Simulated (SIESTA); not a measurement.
SIESTA 5.4.2, DFT, PBE, numerical atomic orbitals DZP, PseudoDojo PBE standard norm-conserving (rewritten from UPF to PSML): Rb2MgCl4, atoms displaced (from the phase in space group 139, mp-1025227) (MgCl4Rb2), 7 atoms. Basis and mesh were picked for this test and aren't claimed converged.

```json
{
 "cell": "8.84, 8.84, 8.84 Å; 147.2, 147.2, 47°",
 "distance_to_the_nearest_atom": "2.45 to 3.30 Å",
 "task": "scf",
 "k mesh": "4×4×4",
 "PAO.BasisSize": "DZP",
 "PAO.EnergyShift": "0.01 Ry",
 "ElectronicTemperature": "300 K",
 "MaxSCFIterations": "200",
 "SCF.Mixer.Method": "Pulay",
 "SCF.Mixer.Weight": "0.25",
 "SCF.Mixer.History": "6",
 "SCF.DM.Tolerance": "0.0001",
 "Diag.ParallelOverK": "true",
 "SolutionMethod": "diagon (default)",
 "Diag.Algorithm": "Divide-and-Conquer (default)",
 "SCF.Mix": "Hamiltonian (default)",
 "SCF.H.Tolerance": "0.001 eV (default)",
 "SCF.Mixer.Variant": "stable (default)",
 "k-points (reference run)": "44",
 "basis orbitals (reference run)": "79",
 "electrons (reference run)": "56",
 "real-space mesh (reference run)": "144×144×108"
}
```

```xyz
7
Lattice="-2.4949 2.4949 8.1052 2.4949 -2.4949 8.1052 2.4949 2.4949 -8.1052" Properties=species:S:1:pos:R:3 pbc="T T T"
Mg     0.0021     0.0260     0.0389
Cl     0.0133     0.0080     2.5102
Cl     0.0286    -0.0069    13.7128
Cl     0.0345     2.4734    -0.0091
Cl     0.0435     2.4439     8.1399
Rb     2.4765     2.4852    -2.3248
Rb    -0.0097     0.0233    10.3849
```

Differences are taken against the run with MeshCutoff = 1000 Ry; no run here is proven converged. Single runs; times are not shown.

Measured:

```csv
setting,mesh,energy against the reference,difference in forces (largest component),difference in pressure
the reference,144×144×108,—,—,—
MeshCutoff = 150 Ry,60×60×50,−31 meV/atom,84 meV/Å,0.34 GPa
MeshCutoff = 100 Ry,48×48×40,−99 meV/atom,53 meV/Å,0.79 GPa
```

Predict the row for MeshCutoff = 300 Ry.

mesh: 80×80×64; energy against the reference: −6.5 meV/atom; difference in forces (largest component): 12 meV/Å; difference in pressure: 0.079 GPa. Total energies are compared here; the mesh comes in steps, so neighbouring cutoffs can share one.
